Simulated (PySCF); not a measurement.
Gas-phase reaction: 4 C₃H₆ (cyclic) ⇌ 3 C₄H₈ (trans-2-butene)

Method: PySCF energies plus ideal-gas RRHO corrections (1 bar). The comparison is the NASA 1993 polynomial table, which mixes measured and estimated data. † marks an energy on the PBE0/def2-TZVP geometry and frequencies; other levels use their own. 6-31G* has spherical d functions here. All species are closed-shell singlets. B3LYP is the form with VWN-RPA correlation. The harmonic model lacks anharmonicity and excited electronic states, which grow with temperature; levels with a mode under 35 cm⁻¹ are left out. Internal rotation in C₄H₈ (trans-2-butene) is treated as a harmonic vibration of one conformer, which makes the entropy rough. The table's entry may be an old estimate for C₄H₈ (trans-2-butene) (not checked at source).

| level | ΔH°(298 K), kJ | minus table | ΔG°(600 K), kJ |
|---|---|---|---|
| table | -246.2 | - | -212.7 |
| B3LYP/6-31G* | -257.9 | -11.7 | -217.9 |
| B3LYP/def2-TZVP† | -258.7 | -12.5 | -219.0 |
| BLYP/def2-TZVP† | -275.2 | -29.0 | -235.5 |
| HF/6-31G* | -250.7 | -4.5 | -210.1 |
| PBE/def2-TZVP† | -219.8 | 26.4 | -180.1 |
| PBE0/def2-SVP† | -198.7 | 47.5 | -159.1 |
| PBE0/def2-TZVP | -203.2 | 43.0 | -163.6 |
| LDA/def2-TZVP† | -210.9 | 35.3 | -171.2 |
| ωB97M-V/def2-TZVP† | -227.5 | 18.7 | -187.8 |
